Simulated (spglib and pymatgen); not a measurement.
**Mn$_{2}$Cr$_{3}$FeO$_{8}$ structure problem**

The cell below is in an arbitrary setting: basis, origin, orientation and order of atoms are not standard.

```cif
data_Cr3FeMn2O8
_chemical_formula_sum 'Cr3 Fe1 Mn2 O8'
_space_group_name_H-M_alt 'P 1'
_space_group_IT_number 1
_cell_length_a 6.08776
_cell_length_b 8.61793
_cell_length_c 10.53734
_cell_angle_alpha 113.985
_cell_angle_beta 149.934
_cell_angle_gamma 45.057
loop_
_space_group_symop_operation_xyz
  'x, y, z'
loop_
_atom_site_label
_atom_site_type_symbol
_atom_site_fract_x
_atom_site_fract_y
_atom_site_fract_z
_atom_site_occupancy
Cr1 Cr 0.62496 0.06897 0.77885 1
Cr2 Cr 0.62496 0.06897 0.27885 1
Cr3 Cr 0.12496 0.56897 0.77885 1
Fe1 Fe 0.12496 0.06897 0.27885 1
Mn1 Mn 0.87586 0.69353 0.02975 1
Mn2 Mn 0.37406 0.44442 0.52796 1
O1 O 0.15277 0.83140 0.30667 1
O2 O 0.70544 0.27873 0.30667 1
O3 O 0.59714 0.83288 0.75104 1
O4 O 0.65278 0.30507 0.80667 1
O5 O 0.04744 0.83140 0.75400 1
O6 O 0.09715 0.30655 0.25104 1
O7 O 0.54448 0.85921 0.25104 1
O8 O 0.20248 0.30655 0.80371 1
```

Task: Determine the space group and list the independent atoms.

Result: Trigonal, point group -3m, Pearson symbol hR14; the primitive cell holds 14 atoms. Sites, in one of the equivalent choices of origin:

Space group R-3m, hexagonal axes (No. 166); a = b = 6.0998 Å, c = 14.8971 Å, α = β = 90.00°, γ = 120.00°

```csv
atom,site,symmetry,x,y,z
Mn,6c,3m,0.0000,0.0000,0.3754
Cr,9d,.2/m,0.5000,0.5000,0.5000
Fe,3a,-3m,0.0000,0.0000,0.0000
O,6c,3m,0.0000,0.0000,0.2361
O,18h,.m,0.1491,0.2982,0.0885
```

Coordinates from mp-1222018 of the Materials Project (computed, not measured). (spglib and pymatgen; tolerance 0.01 Å.)
